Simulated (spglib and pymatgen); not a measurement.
Space group Pm-3m (No. 221); a = 4.0977 Å, b = 4.0977 Å, c = 4.0977 Å, α = 90.00°, β = 90.00°, γ = 90.00°

| atom | site | symmetry | x | y | z |
|---|---|---|---|---|---|
| Eu | 1b | m-3m | 0.5000 | 0.5000 | 0.5000 |
| Hf | 1a | m-3m | 0.0000 | 0.0000 | 0.0000 |
| O | 3d | 4/mm.m | 0.0000 | 0.0000 | 0.5000 |

In a 2×2×2 supercell of the conventional cell, repeated periodically, the Eu atom at (0.5000, 0.5000, 0.5000) of the first cell is replaced by Sc; no atom relaxes.

### Question
Give the symmetry of the changed crystal and its independent sites.

### Answer
Cubic, point group m-3m (order 48, from 48), Pearson symbol cP40. Geometry alone; nothing is said of energy. Sites in one of the equivalent settings:

Space group Pm-3m (No. 221); a = b = c = 8.1954 Å, α = β = γ = 90.00°

```
atom  site  symmetry       x       y       z
----  ----  --------  ------  ------  ------
Sc      1a      m-3m  0.0000  0.0000  0.0000
Eu      3d    4/mm.m  0.0000  0.0000  0.5000
Eu      3c    4/mm.m  0.0000  0.5000  0.5000
Eu      1b      m-3m  0.5000  0.5000  0.5000
Hf      8g       .3m  0.2500  0.2500  0.2500
O      12i      m.m2  0.0000  0.2500  0.2500
O      12j      m.m2  0.2500  0.2500  0.5000
```

The structure is the DFT-relaxed one (GGA, GGA+U or r2SCAN) of Materials Project entry mp-753781. Worked out with spglib and pymatgen to 0.01 Å.
